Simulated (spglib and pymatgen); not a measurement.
```cif
data_CsFeMo2O8
_chemical_formula_sum 'Cs1 Fe1 Mo2 O8'
_space_group_name_H-M_alt 'P-3m1'
_space_group_IT_number 164
_space_group_name_Hall '-P 3 2"'
_cell_length_a 5.79884
_cell_length_b 5.79884
_cell_length_c 8.35253
_cell_angle_alpha 90.000
_cell_angle_beta 90.000
_cell_angle_gamma 120.000
loop_
_atom_site_label
_atom_site_type_symbol
_atom_site_symmetry_multiplicity
_atom_site_Wyckoff_symbol
_atom_site_fract_x
_atom_site_fract_y
_atom_site_fract_z
_atom_site_occupancy
Cs1 Cs 1 b 0.00000 0.00000 0.50000 1
Fe1 Fe 1 a 0.00000 0.00000 0.00000 1
Mo1 Mo 2 d 0.33333 0.66667 0.20767 1
O1 O 2 d 0.33333 0.66667 0.41770 1
O2 O 6 i 0.16165 0.32331 0.14252 1
```

**Question.** Do the factor-group analysis of the Γ-point phonons.

**Answer.** Point group -3m, 12 atoms in the primitive cell, 36 modes. Γ = 4A1g + A2g + 5Eg + A1u + 6A2u + 7Eu. Acoustic: A2u + Eu. IR active: 5A2u + 6Eu. Raman active: 4A1g + 5Eg. Silent: A2g + A1u. (Labels as in phonopy's character tables, standard setting.)…

The structure is the DFT-relaxed one (GGA, GGA+U or r2SCAN) of Materials Project entry mp-1104989. Analysis: spglib and pymatgen, 0.01 Å.
